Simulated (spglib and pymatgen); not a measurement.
## Ho$_{2}$Ni$_{2}$Sn structure problem

```cif
data_Ho4Ni4Sn2
_chemical_formula_sum 'Ho4 Ni4 Sn2'
_space_group_name_H-M_alt 'P4/mbm'
_space_group_IT_number 127
_space_group_name_Hall '-P 4 2ab'
_cell_length_a 7.29817
_cell_length_b 7.29817
_cell_length_c 3.60987
_cell_angle_alpha 90.000
_cell_angle_beta 90.000
_cell_angle_gamma 90.000
loop_
_atom_site_label
_atom_site_type_symbol
_atom_site_symmetry_multiplicity
_atom_site_Wyckoff_symbol
_atom_site_fract_x
_atom_site_fract_y
_atom_site_fract_z
_atom_site_occupancy
Ho1 Ho 4 h 0.17432 0.32568 0.50000 1
Ni1 Ni 4 g 0.38006 0.11994 0.00000 1
Sn1 Sn 2 a 0.00000 0.00000 0.00000 1
```

Task: List the strongest reflections for neutron radiation (λ = 1.5401 Å).

Result: Simulated powder pattern, neutron, λ = 1.5401 Å (kinematic, ideal powder, no thermal factors, coherent scattering alone; the 30 strongest lines at most, above 1 %, up to 2θ = 90°):

```json
[
 {"2θ (°)": "17.16", "I/Imax (%)": "11", "hkl": "(110)"},
 {"2θ (°)": "34.73", "I/Imax (%)": "5.9", "hkl": "(220)"},
 {"2θ (°)": "34.92", "I/Imax (%)": "24", "hkl": "(201)"},
 {"2θ (°)": "37.09", "I/Imax (%)": "100", "hkl": "(211)"},
 {"2θ (°)": "38.98", "I/Imax (%)": "37", "hkl": "(310)"},
 {"2θ (°)": "44.72", "I/Imax (%)": "17", "hkl": "(320)"},
 {"2θ (°)": "46.66", "I/Imax (%)": "7.4", "hkl": "(311)"},
 {"2θ (°)": "49.93", "I/Imax (%)": "8.5", "hkl": "(400)"},
 {"2θ (°)": "50.51", "I/Imax (%)": "20", "hkl": "(002)"},
 {"2θ (°)": "51.58", "I/Imax (%)": "9.9", "hkl": "(410)"},
 {"2θ (°)": "51.72", "I/Imax (%)": "17", "hkl": "(321)"},
 {"2θ (°)": "53.19", "I/Imax (%)": "6.4", "hkl": "(330)"},
 {"2θ (°)": "57.96", "I/Imax (%)": "9.7", "hkl": "(411)"},
 {"2θ (°)": "59.46", "I/Imax (%)": "6.3", "hkl": "(331)"},
 {"2θ (°)": "65.10", "I/Imax (%)": "5.3", "hkl": "(510)"},
 {"2θ (°)": "65.59", "I/Imax (%)": "31", "hkl": "(312)"},
 {"2θ (°)": "69.73", "I/Imax (%)": "17", "hkl": "(322)"},
 {"2θ (°)": "70.73", "I/Imax (%)": "29", "hkl": "(511)"},
 {"2θ (°)": "73.29", "I/Imax (%)": "10", "hkl": "(440)"},
 {"2θ (°)": "73.76", "I/Imax (%)": "9.5", "hkl": "(402)"},
 {"2θ (°)": "74.74", "I/Imax (%)": "23", "hkl": "(521)"},
 {"2θ (°)": "75.08", "I/Imax (%)": "12", "hkl": "(412)"},
 {"2θ (°)": "76.40", "I/Imax (%)": "7.7", "hkl": "(332)"},
 {"2θ (°)": "78.67", "I/Imax (%)": "14", "hkl": "(441)"},
 {"2θ (°)": "79.85", "I/Imax (%)": "7.4", "hkl": "(610)"},
 {"2θ (°)": "81.26", "I/Imax (%)": "11", "hkl": "(531)"},
 {"2θ (°)": "84.73", "I/Imax (%)": "6.2", "hkl": "(203)"},
 {"2θ (°)": "86.01", "I/Imax (%)": "28", "hkl": "(213)"},
 {"2θ (°)": "86.73", "I/Imax (%)": "7.5", "hkl": "(512)"},
 {"2θ (°)": "88.95", "I/Imax (%)": "9.2", "hkl": "(621)"}
]
```

Coordinates from mp-1078261 of the Materials Project (computed, not measured). By spglib and pymatgen, symprec 0.01 Å.
